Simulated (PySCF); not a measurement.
Gas-phase reaction: 4 (CH3)2SiH2 ⇌ 2 Si2H6 + CH3C(CH3)2CH3 + C3H8

Computed with PySCF and rigid-rotor harmonic-oscillator thermochemistry at 1 bar. † marks an energy on the PBE0/def2-TZVP geometry and frequencies. MP2 and CCSD(T) freeze the core. All species are closed-shell singlets. MP2 isn't extrapolated to the basis-set limit. CCSD(T) isn't extrapolated to the basis-set limit.

CCSD(T)/def2-SVP† gives ΔH°(298 K) = 140 kJ.

Q: What do PBE/def2-TZVP†, M06-2X/def2-TZVP†, MP2/def2-TZVPP† give?

A: PBE/def2-TZVP†: 214 kJ; M06-2X/def2-TZVP†: 238 kJ; MP2/def2-TZVPP†: 237 kJ. For scale, ΔH°(298 K) is 140 kJ at this level, 242 kJ at ωB97M-V/def2-TZVP†, and runs from 140 to 242 kJ over the 17 levels computed.
